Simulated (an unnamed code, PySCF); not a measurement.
Breaking a bond: SeB (cation, charge +1), lowest triplet found (which spin is the ground state isn't settled by this scan).

Computed with: UKS-CAM-B3LYP = unrestricted CAM-B3LYP/cc-pVDZ in the unnamed code; NEVPT2 = SC NEVPT2 on CASSCF(8,8)/cc-pVDZ, cores with 3d frozen run with the unnamed code; FCI = unnamed code with full CI/cc-pVDZ, cores with 3d frozen; UKS-M06-2X/6-31G* = unrestricted M06-2X/6-31G*, spherical d (PySCF); UKS-PBE = unrestricted PBE/cc-pVDZ (unnamed code).

Energies are in kJ/mol, each relative to the lowest point of its own curve between 1.59 and 2.22 Å, where full CI is lowest.

| R / Å | UKS-CAM-B3LYP | NEVPT2 | FCI | UKS-M06-2X/6-31G* | UKS-PBE |
|---|---|---|---|---|---|
| 1.47 | 314.5 | 354.0 | 358.5 | 310.2 | 334.6 |
| 1.59 | 115.7 | 139.5 | 142.6 | 114.0 | 129.3 |
| 1.71 | 25.6 | 37.3 | 38.9 | 25.1 | (withheld) |
| 1.76 | 9.0 | 16.4 | 17.5 | 8.8 | (withheld) |
| 1.86 | 0.0 | 0.0 | 0.0 | 0.0 | 0.0 |
| 1.95 | 10.3 | (withheld) | 3.8 | 10.1 | (withheld) |
| 2.00 | 20.7 | 12.1 | 10.9 | 20.1 | (withheld) |
| 2.04 | 30.5 | 19.7 | 18.4 | 29.4 | (withheld) |
| 2.13 | 55.4 | 40.3 | 38.5 | 52.0 | 47.8 |
| 2.22 | 81.3 | 62.8 | 60.8 | 73.9 | 73.6 |

Task: Fill in the missing entries.

Result: 
- 1.71, UKS-PBE: 32.8
- 1.76, UKS-PBE: 13.7
- 1.95, NEVPT2: 4.6
- 1.95, UKS-PBE: 6.8
- 2.00, UKS-PBE: 15.6
- 2.04, UKS-PBE: 24.4

The scan ran from 1.47 to 6.92 Å; beyond the distances shown full CI changes its symmetry label.
